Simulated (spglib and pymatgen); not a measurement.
This cell was written in a non-standard basis with a shifted origin.

```yaml
crystal:
  lattice:
    - [14.35203, -3.86180, 6.29585]
    - [0.27545, -5.84281, -1.12295]
    - [3.62899, 3.73178, -2.89475]
  atoms:
    - { symbol: Ba, position: [0.50492, 0.13086, 0.09623] }
    - { symbol: Ba, position: [0.00492, 0.96166, 0.26543] }
    - { symbol: Ba, position: [0.83272, 0.81506, 0.78043] }
    - { symbol: Ba, position: [0.16882, 0.14076, 0.77053] }
    - { symbol: Ba, position: [0.66882, 0.63596, 0.27533] }
    - { symbol: Ba, position: [0.33272, 0.64586, 0.94963] }
    - { symbol: Cd, position: [0.91882, 0.38836, 0.02293] }
    - { symbol: Cd, position: [0.41882, 0.88836, 0.52293] }
    - { symbol: Ir, position: [0.75502, 0.23486, 0.53503] }
    - { symbol: Ir, position: [0.08262, 0.54186, 0.51083] }
    - { symbol: Ir, position: [0.25502, 0.40046, 0.36943] }
    - { symbol: Ir, position: [0.58262, 0.37626, 0.67643] }
    - { symbol: O, position: [0.15782, 0.63736, 0.75733] }
    - { symbol: O, position: [0.01872, 0.43376, 0.24773] }
    - { symbol: O, position: [0.81892, 0.34296, 0.79813] }
    - { symbol: O, position: [0.32762, 0.19246, 0.47823] }
    - { symbol: O, position: [0.82762, 0.34366, 0.32703] }
    - { symbol: O, position: [0.99332, 0.91796, 0.74053] }
    - { symbol: O, position: [0.51002, 0.58426, 0.56763] }
    - { symbol: O, position: [0.01002, 0.43306, 0.71883] }
    - { symbol: O, position: [0.84432, 0.85876, 0.30533] }
    - { symbol: O, position: [0.17982, 0.15396, 0.27393] }
    - { symbol: O, position: [0.16882, 0.62626, 0.28503] }
    - { symbol: O, position: [0.49332, 0.60596, 0.05253] }
    - { symbol: O, position: [0.65782, 0.62276, 0.77193] }
    - { symbol: O, position: [0.67982, 0.13936, 0.28853] }
    - { symbol: O, position: [0.31892, 0.66356, 0.47753] }
    - { symbol: O, position: [0.51872, 0.11316, 0.56833] }
    - { symbol: O, position: [0.66882, 0.15046, 0.76083] }
    - { symbol: O, position: [0.34432, 0.17076, 0.99333] }
```

Task: Find the space group, the conventional cell and the occupied Wyckoff positions.

Result: Monoclinic, point group 2/m, Pearson symbol mS60; the primitive cell holds 30 atoms. Sites, in one of the equivalent choices of origin:

Space group C2/c (No. 15); a = 5.9869 Å, b = 10.2985 Å, c = 14.7847 Å, α = γ = 90.00°, β = 91.98°

```
atom  site  symmetry       x       y       z
----  ----  --------  ------  ------  ------
Ba      8f         1  0.0060  0.3346  0.0861
Ba      4e         2  0.0000  0.0024  0.7500
Cd      4a        -1  0.0000  0.0000  0.0000
Ir      8f         1  0.0155  0.6672  0.1638
O       8f         1  0.3019  0.0940  0.0745
O       4e         2  0.0000  0.5121  0.2500
O       8f         1  0.0385  0.1744  0.5912
O       8f         1  0.2350  0.0897  0.4001
O       8f         1  0.2693  0.2427  0.2390
```

The structure is the DFT-relaxed one (GGA, GGA+U or r2SCAN) of Materials Project entry mp-1214618. Worked out with spglib and pymatgen to 0.01 Å.
